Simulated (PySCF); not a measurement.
Gas-phase reaction: 2 SiH2 + SiF3 → 3 SiHF + H

Computed with PySCF and rigid-rotor harmonic-oscillator thermochemistry at 1 bar. † marks an energy on the PBE0/def2-TZVP geometry and frequencies; other levels use their own. MP2 and CCSD(T) freeze the core. 6-31G* has spherical d functions here. Open shells (unrestricted): SiF3 (multiplicity 2), H (multiplicity 2); the rest are closed-shell singlets. B3LYP is the form with VWN-RPA correlation. SiHF: computed as isolated molecules; such fragments, hydroxides, amides, oligomers or adducts are transient or little studied in the gas. MP2 isn't extrapolated to the basis-set limit. CCSD(T) isn't extrapolated to the basis-set limit.

```csv
level,"ΔH°(298 K), kJ"
B3LYP/6-31G*,212
CCSD(T)/def2-TZVPP†,216
HF/def2-TZVP†,219
MP2/def2-SVP†,___
MP2/def2-TZVPP†,216
PBE0/def2-QZVP†,___
PBE0/def2-SVP†,___
```

Some entries are withheld; supply them.


- MP2/def2-SVP†, ΔH°(298 K), kJ: 201
- PBE0/def2-QZVP†, ΔH°(298 K), kJ: 218
- PBE0/def2-SVP†, ΔH°(298 K), kJ: 210
